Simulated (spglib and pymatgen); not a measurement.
This cell was written in a non-standard basis with a shifted origin.

```cif
data_Rb2
_chemical_formula_sum 'Rb2'
_space_group_name_H-M_alt 'P 1'
_space_group_IT_number 1
_cell_length_a 4.99157
_cell_length_b 9.19652
_cell_length_c 4.99157
_cell_angle_alpha 119.168
_cell_angle_beta 107.416
_cell_angle_gamma 83.855
loop_
_space_group_symop_operation_xyz
  'x, y, z'
loop_
_atom_site_label
_atom_site_type_symbol
_atom_site_fract_x
_atom_site_fract_y
_atom_site_fract_z
_atom_site_occupancy
Rb1 Rb 0.87262 0.85147 0.03355 1
Rb2 Rb 0.37262 0.35147 0.03355 1
```

Reduce this cell to its standard setting and name the space group.

Tetragonal, point group 4/mmm, Pearson symbol tI2; the primitive cell holds 1 atom. Sites, in one of the equivalent choices of origin:

Space group I4/mmm (No. 139); a = 5.909 Å, b = 5.909 Å, c = 5.462 Å, α = 90.00°, β = 90.00°, γ = 90.00°

```tsv
atom	site	symmetry	x	y	z
Rb	2a	4/mmm	0.0000	0.0000	0.0000
```

Coordinates from mp-639755 of the Materials Project (computed, not measured). By spglib and pymatgen, symprec 0.01 Å.
